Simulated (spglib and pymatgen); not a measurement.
Space group I4/mmm (No. 139); a = b = 4.0143 Å, c = 13.4663 Å, α = β = γ = 90.00°

```
atom  site  symmetry       x       y       z
----  ----  --------  ------  ------  ------
Ba      4e       4mm  0.0000  0.0000  0.3549
Ru      2a     4/mmm  0.0000  0.0000  0.0000
O       4e       4mm  0.0000  0.0000  0.1528
O       4c      mmm.  0.0000  0.5000  0.0000
```

Task: Treat the ions as point charges Ba +2, Ru +4, O -2: what are the Madelung potentials and the lattice sum per formula unit?

Result: Ewald energy -212.95 eV per Ba2RuO4 (-20546 kJ/mol). Potentials: Ba (4e) -18.86 V, Ru (2a) -43.53 V, O (4e) 20.06 V, O (4c) 24.02 V (zero of potential: the cell average). This is the point-charge term alone, without repulsion, polarisation or covalency.

Structure: Materials Project mp-1025237, relaxed with DFT. By spglib and pymatgen, symprec 0.01 Å.
